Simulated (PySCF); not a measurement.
Homolysis of single bonds, series Al SiH3-H. Gas-phase values, no solvent. Strings in code marks are SMILES.

Calculation: B3LYP-D3(BJ)/def2-TZVP // PBE0-D4/def2-TZVP (PySCF 2.14.0). B3LYP has the VWN-RPA correlation part, as in Gaussian. 

```csv
species,dipole moment (D)
whole molecule (`[SiH3][Al]([SiH3])[SiH3]`),0.13
radical fragment (`[SiH3]`),(withheld)
radical fragment (`[SiH3][Al][SiH3]`),0.81
whole molecule (`[SiH3][AlH][SiH3]`),0.37
radical fragment (`[AlH][SiH3]`),0.58
whole molecule (`[AlH2][SiH3]`),0.26
radical fragment (`[AlH2]`),0.50
whole molecule (`[AlH3]`),(withheld)
```

Q: Fill in the missing entries.

A: 
- radical fragment (`[SiH3]`), dipole moment (D): 0.07
- whole molecule (`[AlH3]`), dipole moment (D): 0.00
